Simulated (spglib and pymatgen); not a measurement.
The cell below is in an arbitrary setting: basis, origin, orientation and order of atoms are not standard.

```
CELL_PARAMETERS angstrom
      2.10216    -4.71506    -5.11807
      1.66425    -8.57024    -1.74633
     -2.85248    -6.68414    -0.17644
ATOMIC_POSITIONS crystal
  Pm 0.95093 0.16352 0.78451
  Sm 0.95093 0.16352 0.28451
  Sm 0.45093 0.16352 0.28451
  Sm 0.45093 0.16352 0.78451
```

Find the space group, the conventional cell and the occupied Wyckoff positions.

Cubic, point group m-3m, Pearson symbol cP4, Cu3Au type structure; the primitive cell holds 4 atoms. Sites, in one of the equivalent choices of origin:

Space group Pm-3m (No. 221); a = b = c = 5.1403 Å, α = β = γ = 90.00°

```tsv
atom	site	symmetry	x	y	z
Pm	1a	m-3m	0.0000	0.0000	0.0000
Sm	3c	4/mm.m	0.0000	0.5000	0.5000
```

Structure: Materials Project mp-1186640, relaxed with DFT. (spglib and pymatgen; tolerance 0.01 Å.)
